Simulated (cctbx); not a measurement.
## Occupancies in NiSbTe

Cell a = 6.5260 Å, b = 6.4350 Å, c = 6.6370 Å, α = 90.00°, β = 114.15°, γ = 90.00°; space group P2_1/c (no. 14); nominal formula NiSbTe.

The data are simulated with cctbx, not measured: Mo Kα, λ = 0.71073 Å, to d = 0.6 Å, 50 % of the full sphere, strongest reflection 20000 counts, noise from counting, a 2 % proportional error and a noise floor of 15 counts (s.d.); no absorption.

With every site full:

```text
Rint 0.033, 1145 unique reflections to 0.60 A
cycle     R1     wR2    GooF  max shift (A)
   1  0.1154  0.2077   4.468   0.00112
   2  0.0239  0.0447   0.960   0.00000
final R1 0.0239 wR2 0.0447 GooF 0.960  parameters 27  data/parameter 42.4
atom        x        y        z      Ueq    occ   su(xyz)  su(Uiso or U11)
Te1    0.65135  0.63640  0.82110   0.0160  1.000  0.00006  0.0001
Sb2    0.85443  0.36310  0.61452   0.0171  1.000  0.00006  0.0001
Ni1    0.72985  0.00153  0.71651   0.0127  1.000  0.00011  0.0002
difference map: max 2.42 min -2.46 rms 0.59
Q1    0.0610  0.1628  0.0324    4    2.52  1.66 A from Sb2
Q2    0.0398  0.1603  0.7606    4    2.20  1.77 A from Sb2
Q3    0.1038  0.0694  0.4529    4    2.08  1.74 A from Te1
Q4    0.2581  0.2240  0.7134    4    2.07  0.91 A from Te1
Q5    0.4630  0.1500  0.1800    4    2.05  1.56 A from Te1
Q6    0.3815  0.7162  0.7861    4    2.04  1.56 A from Ni1
```

With the occupancies of the suspect sites free, each still typed as its main element:

```text
Rint 0.033, 1145 unique reflections to 0.60 A
cycle     R1     wR2    GooF  max shift (A)
   1  0.1113  0.2137   4.601   0.00003
   2  0.0239  0.0446   0.961   0.00000
final R1 0.0239 wR2 0.0446 GooF 0.961  parameters 29  data/parameter 39.5
atom        x        y        z      Ueq    occ   su(xyz)  su(Uiso or U11)
Te1    0.65135  0.63640  0.82110   0.0160  0.998  0.00006  0.0001
Sb2    0.85443  0.36310  0.61452   0.0170  0.995  0.00006  0.0001
Ni1    0.72985  0.00153  0.71651   0.0128  1.000  0.00011  0.0002
su of occupancy Te1: 0.004
su of occupancy Sb2: 0.004
difference map: max 2.41 min -2.46 rms 0.58
Q1    0.0611  0.1629  0.0324    4    2.52  1.66 A from Sb2
Q2    0.0398  0.1603  0.7606    4    2.19  1.77 A from Sb2
Q3    0.1038  0.0695  0.4531    4    2.07  1.74 A from Te1
Q4    0.2582  0.2240  0.7134    4    2.07  0.91 A from Te1
Q5    0.4631  0.1502  0.1800    4    2.05  1.56 A from Te1
Q6    0.3813  0.7160  0.7860    4    2.03  1.56 A from Ni1
```

**Question.** What is the disorder?

X-rays count electrons. Te1 refines to 0.998(0.004), or 51.9 electrons; the site truly holds 0.95 Te and 0.05 Sb, 51.9 electrons, which is 0.999 of Te; Sb2 refines to 0.995(0.004), or 50.7 electrons; the site truly holds 0.95 Sb and 0.05 Te, 51.0 electrons, which is 1.001 of Sb. All are within 3 s.u. of full, so these data don't show the disorder. Occupancy correlates with U and the scale, and the two elements' form factors differ in shape, so the match is approximate.

Freeing them takes R1 from 0.0239 to 0.0239 and GooF from 0.96 to 0.96.

This is a model crystal, built by substitution and not relaxed, with assumed displacement parameters.

Wall times of the underlying runs (cctbx, NiSbTe), all on 1 thread of Arm Neoverse N1, shared host:

| run | wall time |
| --- | --- |
| refinement (altered settings) | 0.59 s |
| refinement | 0.59 s |

[Middle refinement cycles are left out of these outputs.]

[Logs are printed without paths, hosts, clocks, repeated set-up lines and the standing remarks that a program may print on its own settings, such as how far it seeks lower states.]
